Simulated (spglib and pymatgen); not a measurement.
```cif
data_Nb6Te8
_chemical_formula_sum 'Nb6 Te8'
_space_group_name_H-M_alt 'P63/m'
_space_group_IT_number 176
_space_group_name_Hall '-P 6c'
_cell_length_a 10.83874
_cell_length_b 10.83874
_cell_length_c 3.67224
_cell_angle_alpha 90.000
_cell_angle_beta 90.000
_cell_angle_gamma 120.000
loop_
_atom_site_label
_atom_site_type_symbol
_atom_site_symmetry_multiplicity
_atom_site_Wyckoff_symbol
_atom_site_fract_x
_atom_site_fract_y
_atom_site_fract_z
_atom_site_occupancy
Nb1 Nb 6 h 0.48828 0.10075 0.25000 1
Te1 Te 2 c 0.33333 0.66667 0.25000 1
Te2 Te 6 h 0.33806 0.27402 0.25000 1
```

Task: Can this crystal be polar, piezoelectric or chiral, and how many independent tensor components has it?

Result: 
- Point group = 6/m
- Centre of inversion = yes
- Chiral (Sohncke) group = no
- Spontaneous polarisation = forbidden
- Dielectric tensor = 2 independent; non-zero ε11, ε22, ε33
- Piezoelectric tensor = all zero
- Elastic tensor = 5 independent; non-zero C11, C12, C13, C22, C23, C33, C44, C55, C66

(Cartesian frame: a along x, b in the xy plane; Voigt indices.)

The structure is the DFT-relaxed one (GGA, GGA+U or r2SCAN) of Materials Project entry mp-7564. Worked out with spglib and pymatgen to 0.01 Å.
